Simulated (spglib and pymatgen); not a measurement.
The cell below is in an arbitrary setting: basis, origin, orientation and order of atoms are not standard.

```yaml
crystal:
  lattice:
    - [4.79845, 5.15182, -5.04403]
    - [13.21213, 5.17508, -7.09781]
    - [-16.45178, -13.06030, 5.56920]
  atoms:
    - { symbol: K, position: [0.50265, 0.51166, 0.51845] }
    - { symbol: K, position: [0.13565, 0.64466, 0.15145] }
    - { symbol: K, position: [0.41671, 0.14466, 0.43251] }
    - { symbol: K, position: [0.78371, 0.01166, 0.79951] }
    - { symbol: Te, position: [0.65881, 0.13420, 0.67461] }
    - { symbol: Te, position: [0.26055, 0.52212, 0.27635] }
    - { symbol: Te, position: [0.04673, 0.02212, 0.06253] }
    - { symbol: Te, position: [0.87263, 0.63420, 0.88843] }
    - { symbol: Zn, position: [0.45968, 0.07816, 0.97548] }
    - { symbol: Zn, position: [0.45968, 0.57816, 0.97548] }
```

What is the symmetry of this crystal? Give space group, standard cell and sites.

Orthorhombic, point group mmm, Pearson symbol oI20; the primitive cell holds 10 atoms. Sites, in one of the equivalent choices of origin:

Space group Ibam (No. 72); a = 7.287 Å, b = 14.093 Å, c = 6.951 Å, α = β = γ = 90.00°

```csv
atom,site,symmetry,x,y,z
K,8j,..m,0.3165,0.1405,0.0000
Zn,4a,222,0.0000,0.0000,0.2500
Te,8j,..m,0.3060,0.3931,0.0000
```

Structure: Materials Project mp-12535, relaxed with DFT. Analysis: spglib and pymatgen, 0.01 Å.
